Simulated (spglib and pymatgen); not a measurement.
Consider the following.

```cif
data_AsErNi
_chemical_formula_sum 'Er1 Ni1 As1'
_space_group_name_H-M_alt 'P 1'
_space_group_IT_number 1
_cell_length_a 3.98891
_cell_length_b 3.98891
_cell_length_c 3.85811
_cell_angle_alpha 90.000
_cell_angle_beta 90.000
_cell_angle_gamma 120.000
loop_
_space_group_symop_operation_xyz
  'x, y, z'
loop_
_atom_site_label
_atom_site_type_symbol
_atom_site_fract_x
_atom_site_fract_y
_atom_site_fract_z
_atom_site_occupancy
Er1 Er 0.00000 0.00000 0.50000 1
Ni1 Ni 0.33333 0.66667 0.00000 1
As1 As 0.66667 0.33333 0.00000 1
```

### Question
Determine the space group and list the independent atoms.

### Answer
Hexagonal, point group -6m2, Pearson symbol hP3; the primitive cell holds 3 atoms. Sites, in one of the equivalent choices of origin:

Space group P-6m2 (No. 187); a = 3.9889 Å, b = 3.9889 Å, c = 3.8581 Å, α = 90.00°, β = 90.00°, γ = 120.00°

```csv
atom,site,symmetry,x,y,z
Er,1b,-6m2,0.0000,0.0000,0.5000
Ni,1c,-6m2,0.3333,0.6667,0.0000
As,1e,-6m2,0.6667,0.3333,0.0000
```

Structure: Materials Project mp-1206957, relaxed with DFT. (spglib and pymatgen; tolerance 0.01 Å.)
